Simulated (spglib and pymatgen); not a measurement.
## ScCoP in Pnma

Space group Pnma (No. 62); a = 6.265 Å, b = 3.789 Å, c = 6.935 Å, α = β = γ = 90.00°

```json
[
 {"atom": "Sc", "site": "4c", "symmetry": ".m.", "x": "0.0105", "y": "0.2500", "z": "0.8114"},
 {"atom": "Co", "site": "4c", "symmetry": ".m.", "x": "0.1504", "y": "0.2500", "z": "0.4382"},
 {"atom": "P", "site": "4c", "symmetry": ".m.", "x": "0.2820", "y": "0.2500", "z": "0.1135"}
]
```

**Question.** Do the factor-group analysis of the Γ-point phonons.

**Answer.** Point group mmm, 12 atoms in the primitive cell, 36 modes. Γ = 6Ag + 3B1g + 6B2g + 3B3g + 3Au + 6B1u + 3B2u + 6B3u. Acoustic: B1u + B2u + B3u. IR active: 5B1u + 2B2u + 5B3u. Raman active: 6Ag + 3B1g + 6B2g + 3B3g. Silent: 3Au. (Labels as in phonopy's character tables, standard setting.)

Coordinates from mp-1103160 of the Materials Project (computed, not measured). Worked out with spglib and pymatgen to 0.01 Å.
